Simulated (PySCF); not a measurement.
Gas-phase reaction: GaCl2 + F = GaF + 2 Cl

Energies from PySCF (xtb for GFN2), thermal terms from the rigid-rotor harmonic-oscillator model, ideal gas at 1 bar. † marks an energy on the PBE0/def2-TZVP geometry and frequencies; other levels use their own. Open shells (unrestricted): GaCl2 (multiplicity 2), F (multiplicity 2), Cl (multiplicity 2); the rest are closed-shell singlets. GFN2 has no spin-polarisation term. Spin-orbit splitting is ignored; it lowers the true energy and changes the entropy of F, Cl. Ga: all electrons, no relativistic terms. GaCl2: computed as isolated molecules; such fragments, hydroxides, amides, oligomers or adducts are transient or little studied in the gas.

PBE/def2-TZVP† gives ΔH°(298 K) = 92 kJ.

Task: What do ωB97X-V/def2-TZVP†, PBE0/def2-SVP†, GFN2-xTB give?

Result: ωB97X-V/def2-TZVP†: 98 kJ; PBE0/def2-SVP†: 117 kJ; GFN2-xTB: 47 kJ. For scale, ΔH°(298 K) is 92 kJ at this level, 97 kJ at ωB97M-V/def2-TZVP†, and runs from 44 to 122 kJ over the 20 levels computed.
